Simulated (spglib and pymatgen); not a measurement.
```cif
data_Cl4O14Sm4Ta4
_chemical_formula_sum 'Sm4 Ta4 Cl4 O14'
_space_group_name_H-M_alt 'C2/m'
_space_group_IT_number 12
_space_group_name_Hall '-C 2y'
_cell_length_a 15.46282
_cell_length_b 3.93706
_cell_length_c 6.92091
_cell_angle_alpha 90.000
_cell_angle_beta 113.954
_cell_angle_gamma 90.000
loop_
_space_group_symop_operation_xyz
  'x, y, z'
  '-x, -y, -z'
  '-x, y, -z'
  'x, -y, z'
  'x+1/2, y+1/2, z'
  '-x+1/2, -y+1/2, -z'
  '-x+1/2, y+1/2, -z'
  'x+1/2, -y+1/2, z'
loop_
_atom_site_label
_atom_site_type_symbol
_atom_site_symmetry_multiplicity
_atom_site_Wyckoff_symbol
_atom_site_fract_x
_atom_site_fract_y
_atom_site_fract_z
_atom_site_occupancy
Sm1 Sm 4 i 0.19334 0.50000 0.16318 1
Ta1 Ta 4 i 0.03495 0.00000 0.80030 1
Cl1 Cl 4 i 0.31994 0.00000 0.43434 1
O1 O 4 i 0.45325 0.00000 0.16006 1
O2 O 4 i 0.08213 0.00000 0.15438 1
O3 O 2 c 0.50000 0.50000 0.50000 1
O4 O 4 i 0.32368 0.50000 0.06694 1
```

Problem. Do the factor-group analysis of the Γ-point phonons.

Solution. Point group 2/m, 13 atoms in the primitive cell, 39 modes. Γ = 12Ag + 6Bg + 7Au + 14Bu. Acoustic: Au + 2Bu. IR active: 6Au + 12Bu. Raman active: 12Ag + 6Bg. Silent: none. (Labels as in phonopy's character tables, standard setting.)

Problem. State what symmetry allows for the dielectric, piezoelectric and elastic tensors.

Solution. 
- Point group = 2/m
- Centre of inversion = yes
- Chiral (Sohncke) group = no
- Spontaneous polarisation = forbidden
- Dielectric tensor = 4 independent; non-zero ε11, ε22, ε33, ε13
- Piezoelectric tensor = all zero
- Elastic tensor = 13 independent; non-zero C11, C12, C13, C15, C22, C23, C25, C33, C35, C44, C46, C55, C66

(Cartesian frame: b along y, a along x; Voigt indices.)

The structure is the DFT-relaxed one (GGA, GGA+U or r2SCAN) of Materials Project entry mp-554623. By spglib and pymatgen, symprec 0.01 Å.
